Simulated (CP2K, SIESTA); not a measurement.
A SIESTA input for a self-consistent single point of MgGa (P4/mmm, 2 atoms in the cell) (DFT, GGA PBEsol, numerical atomic orbitals TZP, PseudoDojo PBEsol standard norm-conserving potentials (rewritten from UPF to PSML)):

```
# files in the folder: Mg.psml Ga.psml (PseudoDojo PBEsol standard)
SystemName  MgGa
SystemLabel siesta

NumberOfAtoms                2
NumberOfSpecies              2
%block ChemicalSpeciesLabel
  1 12 Mg
  2 31 Ga
%endblock ChemicalSpeciesLabel
LatticeConstant              1.0 Ang
%block LatticeVectors
     2.969939000    0.000000000    0.000000000
     0.000000000    2.969939000    0.000000000
     0.000000000    0.000000000    3.908211000
%endblock LatticeVectors
AtomicCoordinatesFormat      ScaledCartesian
%block AtomicCoordinatesAndAtomicSpecies
     1.484969500    1.484969500    1.954105500  1
     0.000000000    0.000000000    0.000000000  2
%endblock AtomicCoordinatesAndAtomicSpecies

XC.functional                GGA
XC.authors                   PBEsol
PAO.BasisSize                TZP
PAO.EnergyShift              0.005 Ry
MeshCutoff                   300 Ry
%block kgrid.MonkhorstPack
    7   0   0  0.0
    0   7   0  0.0
    0   0   6  0.0
%endblock kgrid.MonkhorstPack
OccupationFunction           FD
ElectronicTemperature        50.0 meV

MaxSCFIterations             150
SCF.Mixer.Method             Broyden
SCF.Mixer.Weight             0.1
SCF.Mixer.History            6
SCF.DM.Tolerance             1.0E-05
Diag.ParallelOverK           true
WriteForces                  true
```

Question: Write the same calculation as an input for CP2K.

Answer: One input that does it (others would too):

```
&GLOBAL
  PROJECT bulk
  RUN_TYPE ENERGY_FORCE
  PRINT_LEVEL MEDIUM
&END GLOBAL
&FORCE_EVAL
  METHOD Quickstep
  STRESS_TENSOR ANALYTICAL
  &DFT
    BASIS_SET_FILE_NAME BASIS_MOLOPT
    POTENTIAL_FILE_NAME GTH_POTENTIALS
    &QS
      METHOD GPW
      EPS_DEFAULT 1E-10
    &END QS
    &MGRID
      CUTOFF 1000
      REL_CUTOFF 60
      NGRIDS 5
    &END MGRID
    &SCF
      SCF_GUESS ATOMIC
      EPS_SCF 1E-6
      MAX_SCF 100
      ADDED_MOS 5
      &DIAGONALIZATION
        ALGORITHM STANDARD
      &END DIAGONALIZATION
      &MIXING
        METHOD BROYDEN_MIXING
        ALPHA 0.3
        NBUFFER 12
        BETA 1
      &END MIXING
      &SMEAR ON
        METHOD FERMI_DIRAC
        ELECTRONIC_TEMPERATURE [K] 580.23
      &END SMEAR
    &END SCF
    &KPOINTS
      SCHEME MONKHORST-PACK 7 7 6
      GAMMA_CENTERED T
    &END KPOINTS
    &XC
      &XC_FUNCTIONAL
        &PBE
          PARAMETRIZATION PBESOL
        &END PBE
      &END XC_FUNCTIONAL
    &END XC
    &PRINT
      &MO
        EIGENVALUES T
        OCCUPATION_NUMBERS T
        NDIGITS 8
        FILENAME mo
        &EACH
          QS_SCF 0
        &END EACH
        ADD_LAST NUMERIC
      &END MO
      &MULLIKEN ON
      &END MULLIKEN
    &END PRINT
  &END DFT
  &SUBSYS
    &CELL
      A 2.96993900 0.00000000 0.00000000
      B 0.00000000 2.96993900 0.00000000
      C 0.00000000 0.00000000 3.90821100
      PERIODIC XYZ
    &END CELL
    &COORD
      SCALED
      Mg       0.50000000     0.50000000     0.50000000
      Ga       0.00000000     0.00000000     0.00000000
    &END COORD
    &KIND Mg
      BASIS_SET DZVP-MOLOPT-SR-GTH
      POTENTIAL GTH-PBE-q10
    &END KIND
    &KIND Ga
      BASIS_SET DZVP-MOLOPT-SR-GTH
      POTENTIAL GTH-PBE-q13
    &END KIND
  &END SUBSYS
  &PRINT
    &FORCES ON
    &END FORCES
    &STRESS_TENSOR ON
    &END STRESS_TENSOR
  &END PRINT
&END FORCE_EVAL
```

Basis, cutoffs, solver keys and any potentials are the target program's own. This input uses DFT PBEsol, GPW, DZVP-MOLOPT-SR-GTH basis, GTH-PBE potentials (GTH_POTENTIALS). Both were run: pressure 6.02 GPa in SIESTA and 6.51 in CP2K.

On SIESTA: the starting cell comes from a database of computed structures (which also holds hypothetical and non-ambient phases and stackings), without a prior relaxation at this level. For this run, on top of that: lattice scaled by 0.98. Values carry the incompleteness of an atom-centred basis. With a pressure of about 6 GPa the cell is away from its equilibrium volume at this level.

On CP2K: the starting cell comes from a database of computed structures (which also holds hypothetical and non-ambient phases and stackings), without a prior relaxation at this level. For this run, on top of that: lattice scaled by 0.98. Values carry the incompleteness of an atom-centred basis. The potentials were made for another functional than the one used. With a pressure of about 7 GPa the cell is away from its equilibrium volume at this level.
